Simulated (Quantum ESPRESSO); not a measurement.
## Quadrupole interaction in KSc(SO4)2

```
CELL_PARAMETERS angstrom
      5.04120     0.00000     0.00000
     -2.52060     4.36581     0.00000
      0.00000     0.00000     8.66155
ATOMIC_POSITIONS crystal
  K  0.00000 0.00000 0.50000
  Sc 0.00000 0.00000 0.00000
  S  0.33333 0.66667 0.21293
  S  0.66667 0.33333 0.78707
  O  0.09855 0.36041 0.15277
  O  0.63959 0.73814 0.15277
  O  0.26186 0.90145 0.15277
  O  0.36041 0.09855 0.84723
  O  0.73814 0.63959 0.84723
  O  0.90145 0.26186 0.84723
  O  0.33333 0.66667 0.38167
  O  0.66667 0.33333 0.61833
```
Geometry: a computed entry of the Materials Project; it was not checked against measured cells. It is KSc(SO4)2 in P321; whether this form has been observed was not checked. Stability against distortions was not tested. Forces on the atoms reach 0.26 eV/Å at this level. The run has no spin polarisation.

Principal values are ordered |Vxx| ≤ |Vyy| ≤ |Vzz|, η = (Vxx − Vyy)/Vzz, and C_Q = eQVzz/h is given by its size. Cores are frozen. Against all-electron runs on small test molecules, this scheme's |Vzz| missed by +10 % on K, −11 % on Sc, −3 % on S, −2 to +6 % on O.

Quadrupole moments taken as inputs (sizes, barn, from the tables of PySCF and pymatgen): ³⁹K 0.0585, ⁴⁵Sc 0.22, ³³S 0.0678, ¹⁷O 0.0256.

What do the calculations give at each independent site (field gradients by PBE PAW (JTH datasets; density from pw.x of a modified build of Quantum ESPRESSO, gradients reconstructed from it by a script), 22.5 Ha, k-mesh 5×5×3 through Γ)?


| site | site symmetry | Vzz (a.u.) | η_Q | ∣C_Q∣ (MHz) |
|---|---|---|---|---|
| K (atom 1) | 32 | 0.099 | 0.00 | 1.36 (³⁹K) |
| Sc (atom 2) | 32 | -0.254 | 0.00 | 13.1 (⁴⁵Sc) |
| S (atoms 3, 4) | 3 | -0.325 | 0.00 | 5.18 (³³S) |
| O1 (atoms 5, 6, 7, 8, 9, 10) | 1 | 1.443 | 0.10 | 8.68 (¹⁷O) |
| O2 (atoms 11, 12) | 3 | 1.343 | 0.00 | 8.08 (¹⁷O) |
